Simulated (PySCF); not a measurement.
BCl2H3O2Si, SMILES Cl[SiH](B(O)O)Cl.

Geometry: B3LYP-D3(BJ)/def2-SVP. The structure was generated by enumeration, and PubChem lists no compound with its InChIKey, so it may never have been made. One conformer was computed; it need not be the lowest.

Two levels are set side by side: PBE/def2-TZVP (PySCF) and CAM-B3LYP/def2-TZVP (PySCF). Same geometry, gas phase. Differences are taken from unrounded values.

| quantity | CAM-B3LYP |
|---|---|
| orbital gap (eV) | 9.85 |
| highest occupied level (eV) | -9.77 |
| lowest empty level (eV) | 0.09 |
| dipole moment (D) | 1.86 |
| mean polarisability (bohr³) | 68.2 |

Task: What does PBE give, and how far is it from CAM-B3LYP? (The exact figures need the calculation; the answer reports its results.)

Result: 
| quantity | PBE | PBE minus CAM-B3LYP |
|---|---|---|
| orbital gap (eV) | 5.15 | -4.70 |
| highest occupied level (eV) | -7.06 | 2.70 |
| lowest empty level (eV) | -1.91 | -2.00 |
| dipole moment (D) | 1.87 | 0.01 |
| mean polarisability (bohr³) | 72.4 | 4.2 |

PBE's occupied levels lie high since its potential decays too fast outside the molecule; exact exchange lowers them and widens the gap. Loosely held outer electrons make PBE densities more polarisable. Differences between two approximate levels are no errors against the true value.

Rough cost on one machine, each run with all the roots and properties that it gave: CAM-B3LYP against PBE within a factor of 2.
